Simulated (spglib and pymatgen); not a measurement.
**Lu(CoGe)₆ in P6/mmm**

Space group P6/mmm (No. 191); a = 5.059 Å, b = 5.059 Å, c = 7.846 Å, α = 90.00°, β = 90.00°, γ = 120.00°

```tsv
atom	site	symmetry	x	y	z
Lu	1a	6/mmm	0.0000	0.0000	0.0000
Co	6i	2mm	0.5000	0.5000	0.2497
Ge	2c	-6m2	0.3333	0.6667	0.0000
Ge	2d	-6m2	0.3333	0.6667	0.5000
Ge	2e	6mm	0.0000	0.0000	0.3436
```

In the conventional cell, repeated periodically, the Lu atom at (0.0000, 0.0000, 0.0000) of the first cell is replaced by Sc; no atom relaxes.

### Question
Give the symmetry of the changed crystal and its independent sites.

### Answer
Hexagonal, point group 6/mmm (order 24, from 24), Pearson symbol hP13. Geometry alone; nothing is said of energy. Sites in one of the equivalent settings:

Space group P6/mmm (No. 191); a = b = 5.059 Å, c = 7.846 Å, α = β = 90.00°, γ = 120.00°

```
atom  site  symmetry       x       y       z
----  ----  --------  ------  ------  ------
Sc      1a     6/mmm  0.0000  0.0000  0.0000
Co      6i       2mm  0.5000  0.5000  0.2497
Ge      2c      -6m2  0.3333  0.6667  0.0000
Ge      2d      -6m2  0.3333  0.6667  0.5000
Ge      2e       6mm  0.0000  0.0000  0.3436
```

Coordinates from mp-1104467 of the Materials Project (computed, not measured). (spglib and pymatgen; tolerance 0.01 Å.)
